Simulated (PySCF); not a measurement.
Gas-phase reaction: 2 GaH3 + Cl2 = 2 GaH2Cl + 2 H

Computed with PySCF and rigid-rotor harmonic-oscillator thermochemistry at 1 bar. † marks an energy on the PBE0/def2-TZVP geometry and frequencies. MP2 and CCSD(T) freeze the core. Open shells (unrestricted): H (multiplicity 2); the rest are closed-shell singlets. Ga: all electrons, no relativistic terms. GaH3, GaH2Cl: computed as isolated molecules; such fragments, hydroxides, amides, oligomers or adducts are transient or little studied in the gas. MP2 isn't extrapolated to the basis-set limit. CCSD(T) isn't extrapolated to the basis-set limit.

ωB97M-V/def2-TZVP† gives ΔH°(298 K) = 19 kJ.

What do CCSD(T)/def2-TZVPP†, PBE0/def2-QZVP†, MP2/def2-SVP† give?

CCSD(T)/def2-TZVPP†: 10 kJ; PBE0/def2-QZVP†: 7 kJ; MP2/def2-SVP†: -66 kJ. For scale, ΔH°(298 K) is 19 kJ at this level, 13 kJ at ωB97X-V/def2-TZVP†, and runs from -121 to 71 kJ over the 20 levels computed.
